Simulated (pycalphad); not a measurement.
## Effect of Y content in Cu-Y

CALPHAD calculation (pycalphad, COST 507 light-alloy database (1999)), 1 atm. The data set is of 1999 and partly superseded. Phase fractions are per mole of atoms.

| alloy | liquidus (K) | first solid | solidus (K) | phases at 700 K |
|---|---|---|---|---|
| Cu-2.514Y (wt.%) | 1333 | fcc | 1153 | fcc 0.87, CU6Y 0.13 |
| Cu-4.993Y (wt.%) | ? | fcc | 1153 | ? |
| Cu-7.449Y (wt.%) | 1262 | fcc | 1153 | fcc 0.61, CU6Y 0.39 |
| Cu-9.858Y (wt.%) | 1217 | fcc | 1153 | CU6Y 0.52, fcc 0.48 |
| Cu-19.18Y (wt.%) | 1204 | CU4Y | 1181 | CU6Y 1.00 |
| Cu-36.36Y (wt.%) | 1163 | CU7Y2 | 1149 | CU2Y_R 0.61, CU7Y2 0.39 |

Question: Complete the blanks.

Answer: 
- Cu-4.993Y (wt.%), liquidus (K): 1302
- Cu-4.993Y (wt.%), phases at 700 K: fcc 0.74, CU6Y 0.26

Database names, with the compositions (at.%) that they take in these runs: CU6Y: Cu 85-87 Y 13-15; CU4Y: Cu 80 Y 20; CU7Y2: Cu 78 Y 22; CU2Y_R: Cu 67 Y 33.
